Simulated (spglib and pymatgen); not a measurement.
Simulated powder pattern, Cu Kα1, λ = 1.54056 Å (kinematic, ideal powder, no thermal factors, no anomalous dispersion; the 14 strongest lines at most, above 1 %, up to 2θ = 90°):

```
2θ (°)  I/Imax (%)
------  ----------
22.37           11
26.19           71
35.40           32
39.26           15
41.12           39
41.68          100
45.65           17
48.35           64
63.11           13
70.39           20
72.82           18
77.69           16
84.43           14
84.89           13
```

Q: Which structure gives this pattern?
A) SiRu, Pm-3m (No. 221), a = b = c = 2.9161 Å, α = β = γ = 90.00°
B) Si2Mo, P6₂22 (No. 180), a = b = 4.5855 Å, c = 6.5798 Å, α = β = 90.00°, γ = 120.00°
C) SiC, F-43m (No. 216), a = b = c = 4.3540 Å, α = β = γ = 90.00°
D) Si3Mo5, I4/mcm (No. 140), a = b = 9.6461 Å, c = 4.8971 Å, α = β = γ = 90.00°

A: B, Si2Mo, P6₂22 (No. 180), a = b = 4.5855 Å, c = 6.5798 Å, α = β = 90.00°, γ = 120.00°

Other candidates: SiRu, DFT-relaxed, Materials Project mp-381; Si3Mo5, DFT-relaxed, Materials Project mp-1332; SiC, DFT-relaxed, Materials Project mp-8062.

The structure is the DFT-relaxed one (GGA, GGA+U or r2SCAN) of Materials Project entry mp-8938. Worked out with spglib and pymatgen to 0.01 Å.
